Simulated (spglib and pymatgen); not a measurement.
HoTm3: a form to analyse

The cell below is in an arbitrary setting: basis, origin, orientation and order of atoms are not standard.

```
CELL_PARAMETERS angstrom
      6.07970     3.29595    -5.88556
     -0.57261     3.92466     5.86273
      0.30752    -4.70656     3.18073
ATOMIC_POSITIONS crystal
  Ho 0.39072 0.83378 0.22304
  Ho 0.05739 0.16711 0.38971
  Tm 0.89019 0.33432 0.72250
  Tm 0.55793 0.66658 0.89024
  Tm 0.55793 0.16819 0.89024
  Tm 0.89019 0.83271 0.72250
  Tm 0.39180 0.33432 0.22412
  Tm 0.05632 0.66658 0.38863
```

### Question
Reduce this cell to its standard setting and name the space group.

### Answer
Hexagonal, point group 6/mmm, Pearson symbol hP8; the primitive cell holds 8 atoms. Sites, in one of the equivalent choices of origin:

Space group P6₃/mmc (No. 194); a = b = 7.078 Å, c = 5.689 Å, α = β = 90.00°, γ = 120.00°

```tsv
atom	site	symmetry	x	y	z
Ho	2d	-6m2	0.6667	0.3333	0.2500
Tm	6h	mm2	0.1661	0.3323	0.2500
```

Structure: Materials Project mp-1184899, relaxed with DFT. (spglib and pymatgen; tolerance 0.01 Å.)
